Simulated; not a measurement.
# Which site? a vacancy of O in glassy 69GeO2-31ZnO (mol %) (78 atoms), part 3 of 3

Aim: make a vacancy of O at several sites of glassy 69GeO2-31ZnO (mol %) (78 atoms), relax each, and compare their energies.

Kohn-Sham DFT, PBE, PAW (set soft_2), plane waves.

The cell: 20 Ge, 9 Zn and 49 O. The quench rate of 20 K/ps is many orders above laboratory rates. The starting topology of bonds comes from the classical model. Only the Γ point is sampled, in a cell whose shortest periodic width is 10 Å.

So far. Step 7 (Vacancy of O, site O65): The relaxation converged after 12 steps, 0.412 eV below its start, with a largest force component of 0.036 eV/Å.

**8. Vacancy of O, site O77**

The site has 2 bonded neighbours (Ge2) at 1.77 Å on average. 

Contents of input.yaml:

```yaml
crystal:
  lattice:
    - [10.46827, 0.0, 0.0]
    - [0.0, 10.46827, 0.0]
    - [0.0, 0.0, 10.46827]
  atoms:
    [... atom lines 1 to 73 left out ...]
    - { symbol: O, position: [0.15875, 0.22112, 0.93884] }
    - { symbol: O, position: [0.5142, 0.97676, 0.19701] }
    - { symbol: O, position: [0.03484, 0.79716, 0.19321] }
    - { symbol: O, position: [0.7508, 0.38092, 0.47253] }
magnetization:
  spin_polarized: true
kpoints:
  mp_grid: { grid: [1, 1, 1] }
hamiltonian:
  xc: pbe
scf:
  occupations: { method: fermi_dirac, width: 0.025 }
  lower_state_search: "off"
output:
  forces: true
  eigenvalues: true
relax:
  f_tol: 0.05
  max_steps: 90
```

Command:

```sh
$ dft run input.yaml --threads 4 --pin off --max-ram 8192MiB --backend cpu --events-out ev --progress --plain --runs-dir out
```

Numbers of over 12 decimals in the logs are rounded to 6 here.

Output:

```text
[...]
Crystal: 77 atoms, lattice volume = 1147.162 Å³
Basis set: ecut = 420 eV, 22335 PW (Γ), exchange–correlation on 144×144×144 points (8 copies of the dense FFT grid, shifted against one another)
Bands: 416, of which v1, the nominal top of the filled ones, is band 338 counted from 1 (337 counted from 0)
Symmetry: 1 space group operations
[...]
k-points: 1
[...]
Starting moments: Σ|m| = 1.2 μB on 2 of 77 sites
[...]
SCF iter   1: F=—  HF=-143022.821972 eV  |F-HF|=—  |Δ(HF+E_count)|=         —  Δρ=4.92e-2 (↑4.62e-2 ↓4.92e-2)  dr2=7.53e1  dr2_m=1.47e0  M=0.000 μB ∫|m|=0.105 μB  β_m=0.30  ethr=3.10e-3  ⟨swp⟩=6.0  Hψ=3332  notcnv=0
[...]
SCF iter  11: F=-142999.543756 eV  HF=-142999.543751 eV  |F-HF|=5.11e-6  |Δ(HF+E_count)|=   2.27e-5  Δρ=1.41e-5 (↑1.35e-5 ↓1.41e-5)  dr2=1.02e-5  dr2_m=3.41e-8  M=0.000 μB ∫|m|=0.000 μB  ethr=9.25e-9  ⟨swp⟩=10.0  Hψ=4470  notcnv=0
[...]
SCF 1 converged in 11 iterations: F = -142999.543756 eV  dr2 = 1.02e-5
[...]
relax step   1: F+E_penalty+E_count = -142999.54375582 eV  Δ(F+E_penalty+E_count) = +0.000e0 eV  max|allowed force component| = 2.091e0 eV/Å  Δτ_max = 0.0000 Å  (11 SCF iters, dr2 threshold 6.25e-5 eV, accepted)
[... from here on, the SCF cycles and remarks between the steps are left out ...]
relax step   2: F+E_penalty+E_count = -143000.07963986 eV  Δ(F+E_penalty+E_count) = -5.359e-1 eV  max|allowed force component| = 8.722e-1 eV/Å  Δτ_max = 0.1946 Å  (6 SCF iters, dr2 threshold 1.00e-4 eV, accepted)
relax step   3: F+E_penalty+E_count = -143000.28596945 eV  Δ(F+E_penalty+E_count) = -2.063e-1 eV  max|allowed force component| = 1.139e0 eV/Å  Δτ_max = 0.1977 Å  (7 SCF iters, dr2 threshold 4.75e-5 eV, accepted)
relax step   4: F+E_penalty+E_count = -143000.37777396 eV  Δ(F+E_penalty+E_count) = -9.180e-2 eV  max|allowed force component| = 4.000e-1 eV/Å  Δτ_max = 0.2000 Å  (7 SCF iters, dr2 threshold 1.00e-4 eV, accepted)
relax step   5: F+E_penalty+E_count = -143000.35662361 eV  Δ(F+E_penalty+E_count) = +2.115e-2 eV  max|allowed force component| = 4.029e-1 eV/Å  Δτ_max = 0.1912 Å  (7 SCF iters, dr2 threshold 1.97e-5 eV, rejected (line search))
relax step   6: F+E_penalty+E_count = -143000.42522353 eV  Δ(F+E_penalty+E_count) = -4.745e-2 eV  max|allowed force component| = 7.370e-2 eV/Å  Δτ_max = 0.0956 Å  (9 SCF iters, accepted)
relax step   7: F+E_penalty+E_count = -143000.42918616 eV  Δ(F+E_penalty+E_count) = -3.963e-3 eV  max|allowed force component| = 6.332e-2 eV/Å  Δτ_max = 0.1000 Å  (9 SCF iters, accepted)
relax step   8: F+E_penalty+E_count = -143000.43468929 eV  Δ(F+E_penalty+E_count) = -5.503e-3 eV  max|allowed force component| = 4.212e-2 eV/Å  Δτ_max = 0.0266 Å  (9 SCF iters, accepted)
SCF converged after 9 iterations
Magnetization: 0.0000 μB (338.0000 up, 338.0000 down)
Absolute magnetization: 0.0000 μB (∫|ρ↑−ρ↓|, with the PAW one-centre terms)
[...]
Per-site moments (μB) at R_I (Å): [(-1.0529552508010675e-9, 0.730501), (1.901731371949408e-11, 0.736762), (-4.613570181812018e-10, 0.731373), (-3.8209622632726805e-10, 0.721780), (-1.309752456199984e-10, [...]
Free energy (F): -143000.434689 eV
[...]
Internal energy: -143000.434689 eV  (E = F + TS)
E sigma→0 (E₀):  -143000.434689 eV
Fermi energy:    4.905601 eV
[...]
Σ components = -143000.434689   (vs F -143000.434689, Δ=0.00e0)
--- Forces (eV/Å), atoms counted from 1 ---
  atom   1  Ge    -0.01142337    -0.00251181     0.01534557
  atom   2  Ge    -0.00200601    -0.00043823     0.00841156
  atom   3  Ge     0.00474855     0.01359264     0.00134611
  atom   4  Ge     0.01078274     0.01627924     0.01682927
[...]
atom  77  O      0.00494097     0.00159270     0.02326270
  max |Σ_I F_I| component: 3.56e-5 eV/Å
--- Band table (eV) ---
[...]
--- Relaxed structure (8 steps of the walk, 7 accepted, 0 SCFs on fresh bases) ---
  F+E_penalty+E_count = -143000.43468929 eV   max|allowed force component| = 4.212e-2 eV/Å
  atoms:
    - { symbol: Ge, position: [0.419602, 0.066982, 0.311266] }
    - { symbol: Ge, position: [0.787076, 0.381731, 0.645318] }
    - { symbol: Ge, position: [0.527247, 0.331477, 0.834896] }
    - { symbol: Ge, position: [0.623036, 0.00873105, 0.524269] }
[...]
- { symbol: O, position: [0.747225, 0.384658, 0.479443] }
```

It took 2.2 min on 4 threads of Intel Xeon Platinum 8488C (Sapphire Rapids), shared host; peak memory 2.7 GiB; 8.3 min of CPU time.

The relaxation converged after 8 steps, 0.891 eV below its start, with a largest force component of 0.042 eV/Å.

**9. Vacancy of O, site O78**

The site has 3 bonded neighbours (Zn2Ge) at 1.89 Å on average. 

input.yaml, the sections that differ from step 8:

```yaml
crystal:
  lattice:
    - [10.46827, 0.0, 0.0]
    - [0.0, 10.46827, 0.0]
    - [0.0, 0.0, 10.46827]
  atoms:
    [... atom lines 1 to 74 left out ...]
    - { symbol: O, position: [0.5142, 0.97676, 0.19701] }
    - { symbol: O, position: [0.03484, 0.79716, 0.19321] }
    - { symbol: O, position: [0.67441, 0.1278, 0.04827] }
# magnetization, kpoints, hamiltonian, scf, output, relax: as in step 8
```

Output:

```text
[...]
Crystal: 77 atoms, lattice volume = 1147.162 Å³
Basis set: ecut = 420 eV, 22335 PW (Γ), exchange–correlation on 144×144×144 points (8 copies of the dense FFT grid, shifted against one another)
Bands: 416, of which v1, the nominal top of the filled ones, is band 338 counted from 1 (337 counted from 0)
Symmetry: 1 space group operations
[...]
k-points: 1
[...]
Starting moments: Σ|m| = 1.8 μB on 3 of 77 sites
[...]
SCF iter   1: F=—  HF=-143022.070661 eV  |F-HF|=—  |Δ(HF+E_count)|=         —  Δρ=5.17e-2 (↑4.45e-2 ↓5.17e-2)  dr2=7.37e1  dr2_m=2.17e0  M=0.000 μB ∫|m|=0.123 μB  β_m=0.30  ethr=3.10e-3  ⟨swp⟩=6.0  Hψ=3318  notcnv=0
[...]
SCF iter   3: F=—  HF=-142999.844825 eV  |F-HF|=—  |Δ(HF+E_count)|=    6.35e0  Δρ=1.34e-2 (↑1.29e-2 ↓1.34e-2)  dr2=3.01e0  dr2_m=5.29e-1  M=0.000 μB ∫|m|=0.084 μB  β_m=0.30  ethr=3.10e-3  ⟨swp⟩=2.0  Hψ=1305  notcnv=0  defer=144
[...]
SCF iter   7: F=—  HF=-142999.319438 eV  |F-HF|=—  |Δ(HF+E_count)|=   2.29e-2  Δρ=1.91e-3 (↑1.91e-3 ↓1.74e-3)  dr2=6.18e-3  dr2_m=3.33e-2  M=0.000 μB ∫|m|=0.024 μB  β_m=0.30  ethr=5.45e-6  ⟨swp⟩=2.0  Hψ=1135  notcnv=0  defer=144
[...]
SCF iter  11: F=-142999.328399 eV  HF=-142999.328390 eV  |F-HF|=8.46e-6  |Δ(HF+E_count)|=   7.15e-5  Δρ=2.51e-5 (↑2.36e-5 ↓2.51e-5)  dr2=3.66e-5  dr2_m=1.51e-7  M=0.000 μB ∫|m|=0.001 μB  ethr=9.25e-9  ⟨swp⟩=10.0  Hψ=3858  notcnv=0
[...]
SCF 1 converged in 11 iterations: F = -142999.328399 eV  dr2 = 3.66e-5
[...]
relax step   1: F+E_penalty+E_count = -142999.32839891 eV  Δ(F+E_penalty+E_count) = +0.000e0 eV  max|allowed force component| = 1.244e0 eV/Å  Δτ_max = 0.0000 Å  (11 SCF iters, dr2 threshold 6.25e-5 eV, accepted)
[... from here on, the SCF cycles and remarks between the steps are left out ...]
relax step   2: F+E_penalty+E_count = -142999.53330984 eV  Δ(F+E_penalty+E_count) = -2.049e-1 eV  max|allowed force component| = 6.440e-1 eV/Å  Δτ_max = 0.1942 Å  (6 SCF iters, dr2 threshold 9.67e-5 eV, accepted)
relax step   3: F+E_penalty+E_count = -142999.62125939 eV  Δ(F+E_penalty+E_count) = -8.795e-2 eV  max|allowed force component| = 2.448e-1 eV/Å  Δτ_max = 0.0877 Å  (6 SCF iters, dr2 threshold 2.59e-5 eV, accepted)
relax step   4: F+E_penalty+E_count = -142999.66547103 eV  Δ(F+E_penalty+E_count) = -4.421e-2 eV  max|allowed force component| = 2.599e-1 eV/Å  Δτ_max = 0.0690 Å  (6 SCF iters, dr2 threshold 8.66e-6 eV, accepted)
relax step   5: F+E_penalty+E_count = -142999.72409686 eV  Δ(F+E_penalty+E_count) = -5.863e-2 eV  max|allowed force component| = 2.040e-1 eV/Å  Δτ_max = 0.1951 Å  (8 SCF iters, dr2 threshold 9.76e-6 eV, accepted)
relax step   6: F+E_penalty+E_count = -142999.75274643 eV  Δ(F+E_penalty+E_count) = -2.865e-2 eV  max|allowed force component| = 2.797e-1 eV/Å  Δτ_max = 0.1867 Å  (7 SCF iters, dr2 threshold 2.56e-5 eV, accepted)
relax step   7: F+E_penalty+E_count = -142999.76409035 eV  Δ(F+E_penalty+E_count) = -1.134e-2 eV  max|allowed force component| = 2.711e-1 eV/Å  Δτ_max = 0.0384 Å  (6 SCF iters, dr2 threshold 4.82e-5 eV, accepted)
relax step   8: F+E_penalty+E_count = -142999.72290547 eV  Δ(F+E_penalty+E_count) = +4.118e-2 eV  max|allowed force component| = 2.797e-1 eV/Å  Δτ_max = 0.2000 Å  (7 SCF iters, dr2 threshold 6.91e-5 eV, rejected (line search))
relax step   9: F+E_penalty+E_count = -142999.77802625 eV  Δ(F+E_penalty+E_count) = -1.394e-2 eV  max|allowed force component| = 8.443e-2 eV/Å  Δτ_max = 0.0450 Å  (11 SCF iters, accepted)
relax step  10: F+E_penalty+E_count = -142999.77567368 eV  Δ(F+E_penalty+E_count) = +2.353e-3 eV  max|allowed force component| = 1.609e-1 eV/Å  Δτ_max = 0.1000 Å  (10 SCF iters, rejected (line search))
relax step  11: F+E_penalty+E_count = -142999.78366754 eV  Δ(F+E_penalty+E_count) = -5.641e-3 eV  max|allowed force component| = 4.699e-2 eV/Å  Δτ_max = 0.0494 Å  (9 SCF iters, accepted)
SCF converged after 9 iterations
Magnetization: 0.0000 μB (338.0000 up, 338.0000 down)
Absolute magnetization: 0.0000 μB (∫|ρ↑−ρ↓|, with the PAW one-centre terms)
[...]
Per-site moments (μB) at R_I (Å): [(-4.526085155543615e-10, 0.727595), (-2.8535586146063217e-8, 0.757024), (-5.9482145376135215e-9, 0.734892), (6.761681979230356e-10, 0.719705), (-3.046503218407288e-10, [...]
Free energy (F): -142999.783668 eV
[...]
Internal energy: -142999.783668 eV  (E = F + TS)
E sigma→0 (E₀):  -142999.783668 eV
Fermi energy:    4.905688 eV
[...]
Σ components = -142999.783668   (vs F -142999.783668, Δ=0.00e0)
--- Forces (eV/Å), atoms counted from 1 ---
  atom   1  Ge    -0.00225418    -0.00713963    -0.00825854
  atom   2  Ge     0.03046065     0.01582695    -0.00148658
  atom   3  Ge    -0.00967476    -0.00202950    -0.00161714
  atom   4  Ge     0.01011875    -0.01485260    -0.00129433
[...]
atom  77  O     -0.00040817    -0.00197748    -0.00265037
  max |Σ_I F_I| component: 3.40e-5 eV/Å
--- Band table (eV) ---
[...]
--- Relaxed structure (11 steps of the walk, 9 accepted, 0 SCFs on fresh bases) ---
  F+E_penalty+E_count = -142999.78366754 eV   max|allowed force component| = 4.699e-2 eV/Å
  atoms:
    - { symbol: Ge, position: [0.428783, 0.064530, 0.321668] }
    - { symbol: Ge, position: [0.781712, 0.381096, 0.612211] }
    - { symbol: Ge, position: [0.529227, 0.341882, 0.827940] }
    - { symbol: Ge, position: [0.625865, 0.012927, 0.537742] }
[...]
- { symbol: O, position: [0.673224, 0.130035, 0.055984] }
```

It took 2.9 min on 4 threads; peak memory 2.7 GiB.

The relaxation converged after 11 steps, 0.455 eV below its start, with a largest force component of 0.047 eV/Å.

**10. Vacancy of O, site O56**

The site has 2 bonded neighbours (Ge2) at 1.76 Å on average. 

Input and log are left out; they have the form of those shown for this kind of step.

Elapsed: 8.8 min, on 4 threads of Intel Xeon Platinum 8488C (Sapphire Rapids), shared host; peak memory 2.7 GiB; 34 min of CPU time.

The relaxation converged after 33 steps, 1.84 eV below its start, with a largest force component of 0.029 eV/Å.

**11. The sites compared**

All these cells hold the same atoms, so their energies can be compared with no chemical potential.

| site | neighbours | mean distance (Å) | atoms within 6 Å | energy over the best site (eV) | before relaxation (eV) | gain on relaxing (eV) |
| --- | --- | --- | --- | --- | --- | --- |
| O56 | Ge2 | 1.76 | 65 | 0.00 | 0.31 | 1.84 |
| O73 | Zn3Ge | 2.08 | 62 | 0.27 | 0.45 | 1.70 |
| O77 | Ge2 | 1.77 | 61 | 0.91 | 0.27 | 0.89 |
| O44 | Ge2 | 1.79 | 60 | 1.05 | 0.00 | 0.48 |
| O65 | Ge2 | 1.79 | 64 | 1.53 | 0.41 | 0.41 |
| O78 | Zn2Ge | 1.89 | 63 | 1.56 | 0.48 | 0.46 |

Neighbours are those of the relaxed host within 2.27 Å (O-Ge), 2.38 Å (O-Zn); other pairs aren't counted.

**12. Findings**

The cheapest site is O56 (2 neighbours, Ge2); the dearest, O78 (3 neighbours, Zn2Ge), costs 1.6 eV more. By coordination the energies over the best site are 0.00 to 1.53 eV with 2 neighbours, 1.56 eV with 3 neighbours and 0.27 eV with 4 neighbours. Relaxation changes the order: the best site before relaxing was O44.

**Limits.** Defects are neutral and interact with their images. The reference ran with fixed occupations, but 6 of the 6 defect cells with fermi-dirac smearing of 0.025 eV, spin polarised. In a disordered cell the relaxation can also rearrange atoms far from the site. In the spin-polarised runs the search for a state of lower energy was switched off. Only 6 of the 49 O sites were tried; unless symmetry makes the others alike to these, a cheaper one may exist.

The DFT runs together took 28 min of wall time.

[Logs are printed without paths, hosts, clocks, repeated set-up lines and the standing remarks that a program may print on its own settings, such as how far it seeks lower states.]

[Hosts, paths, dates, database ids (printed as entryN), source tags and the programs' standing remarks are cut or masked in the printed files.]
